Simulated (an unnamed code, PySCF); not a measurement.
Isomers of C4H6: 1 is C=CC=C, 2 is C1C2CC12; one conformer of each (the lowest of an xTB search), B3LYP-D3(BJ)/def2-TZVP minima.
Isomer 1 (charge 0, multiplicity 1, Z-matrix in Å and degrees):
```
C
C 1 1.3340
H 2 1.0815 1 121.71
H 2 1.0839 3 116.96 1 -180.00
H 1 1.0866 2 119.46 3 0.00
C 1 1.4517 5 116.31 2 -180.00
C 6 1.3340 1 124.23 5 0.00
H 7 1.0815 6 121.71 1 -180.00
H 7 1.0839 8 116.97 6 -180.00
H 6 1.0866 7 119.46 8 0.00
```
Isomer 2 (charge 0, multiplicity 1):
```xyz
10

C      1.1266     0.2931    -0.1606
C     -0.0480    -0.5012    -0.6334
C     -1.1354     0.3029     0.0030
C      0.0572    -0.1208     0.7981
H      2.0760    -0.2269    -0.0924
H      1.2090     1.3414    -0.4453
H     -0.0844    -1.4807    -1.0780
H     -1.2489     1.3521    -0.2674
H     -2.0696    -0.2089     0.2075
H      0.1175    -0.7509     1.6686
```

No zero-point or thermal terms.

Rows in 3-21G, 6-311+G** carry no dispersion term and start afresh at each structure.

The values were computed with the unnamed code (Gaussian orbitals); PySCF for 3-21G rows, 6-311+G** rows, the dispersion terms.

Task: One of these levels gives 1.352 eV for the electronic energy of isomer 2 less that of isomer 1. Name it.
(A) B3LYP/3-21G
(B) CAM-B3LYP-D4/def2-TZVPP
(C) B3LYP/6-311+G**
(D) wB97M-V/def2-TZVPP

Result: C, B3LYP/6-311+G**. The others give 1.781 (B3LYP/3-21G), 1.175 (CAM-B3LYP-D4/def2-TZVPP), 1.010 (wB97M-V/def2-TZVPP)

The unnamed code is a first-principles code.
